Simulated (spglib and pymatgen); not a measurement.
Input:

```
CELL_PARAMETERS angstrom
      2.83805    -4.15153     0.00000
      2.83805     4.15153     0.00000
      0.00000     0.00000     6.45703
ATOMIC_POSITIONS crystal
  Mn 0.00000 0.00000 0.00000
  Mn 0.00000 0.00000 0.50000
  V  0.35143 0.64857 0.25000
  V  0.64857 0.35143 0.75000
  O  0.77237 0.22763 0.96294
  O  0.22763 0.77237 0.03706
  O  0.22763 0.77237 0.46294
  O  0.77237 0.22763 0.53706
  O  0.78530 0.73134 0.75000
  O  0.21470 0.26866 0.25000
  O  0.73134 0.78530 0.25000
  O  0.26866 0.21470 0.75000
```

Task: Determine the space group and list the independent atoms.

Result: Orthorhombic, point group mmm, Pearson symbol oS24; the primitive cell holds 12 atoms. Sites, in one of the equivalent choices of origin:

Space group Cmcm (No. 63); a = 5.676 Å, b = 8.303 Å, c = 6.457 Å, α = β = γ = 90.00°

```
atom  site  symmetry       x       y       z
----  ----  --------  ------  ------  ------
Mn      4a     2/m..  0.0000  0.0000  0.0000
V       4c       m2m  0.0000  0.6486  0.2500
O       8f       m..  0.0000  0.2276  0.5371
O       8g       ..m  0.2417  0.0270  0.2500
```

Structure: Materials Project mp-25321, relaxed with DFT. (spglib and pymatgen; tolerance 0.01 Å.)
